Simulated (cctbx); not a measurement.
# Interatomic vectors of YbBe4Al4Tl4

Space group I4/mmm (no. 139), a = 9.2050 Å, b = 9.2050 Å, c = 5.3850 Å, α = 90.00°, β = 90.00°, γ = 90.00°, content Tl8 Yb2 Al8 Be8.

The data are simulated with cctbx, not measured: Cu Kα, λ = 1.54184 Å, to d = 0.83 Å, 50 % of the full sphere, strongest reflection 20000 counts, noise from counting, a 2 % proportional error and a noise floor of 8 counts (s.d.); no absorption, some extinction.

Patterson synthesis, origin scaled to 1000:

```text
Patterson group I 4/m m m
      u       v       w   height  length (A)
  0.000   0.000   0.000   1000.0     0.00
  0.000   0.333   0.000    530.3     3.07
  0.168   0.168   0.500    412.6     3.47
  0.178   0.266   0.000     45.4     2.95
  0.000   0.097   0.500     39.3     2.84
  0.000   0.435   0.500     34.3     4.83
  0.000   0.233   0.500     25.5     3.44
  0.000   0.110   0.123     14.7     1.21
  0.168   0.168   0.284     12.9     2.67
  0.233   0.233   0.325     12.4     3.50
  0.165   0.281   0.383     12.0     3.64
  0.104   0.230   0.305     11.5     2.84
  0.000   0.000   0.220     10.8     1.18
  0.000   0.136   0.000     10.7     1.25
```

Q: Assign the vectors.

A peak at u stands for all pairs with xi − xj = u, with weight Σ ZiZj against Σ Z² = 63768 at the origin. Peak heights follow these weights only roughly, since form factors, motion and series ripples differ, all vectors within 0.55 Å of a peak are counted as merged into it though the farther ones add only part of their weight, and F(000) is left out, which lowers the whole map:

| u | v | w | shortest length (Å) | height | 1000 ΣZiZj/ΣZ² | pairs in the cell |
| --- | --- | --- | --- | --- | --- | --- |
| 0.000 | 0.333 | 0.000 | 3.07 | 530 | 561 | 4 × Tl–Yb, 2 × Tl–Tl |
| 0.168 | 0.168 | 0.500 | 3.47 | 413 | 412 | 4 × Tl–Tl |
| 0.178 | 0.266 | 0.000 | 2.95 | 45 | 66 | 4 × Tl–Al |

The table stops at ten peaks or at a height of 45, below which ripples compete. In the model behind the data Tl, the heaviest element, has 1 independent site: (0.8322, 1/2, 1/2), up to an allowed shift of origin; the Tl–Tl vectors are differences of these positions and their symmetry mates. Elements of similar Z can't be told apart from the map alone. The whole model:

```
atom  mult.       x    y    z  Ueq (Å²)
 Tl1      8  0.8322  1/2  1/2    0.0087
 Yb1      2       0    0    0    0.0088
 Al1      8  0.2671  1/2    0    0.0218
 Be1      8     1/4  3/4  3/4    0.0195
```

This is a model crystal, built by substitution and not relaxed, with assumed displacement parameters.

Cost of the run (cctbx, Patterson map, YbBe4Al4Tl4): 0.4 s of wall time on 1 thread of Arm Neoverse N1, shared host.

[Logs are printed without paths, hosts, clocks, repeated set-up lines and the standing remarks that a program may print on its own settings, such as how far it seeks lower states.]
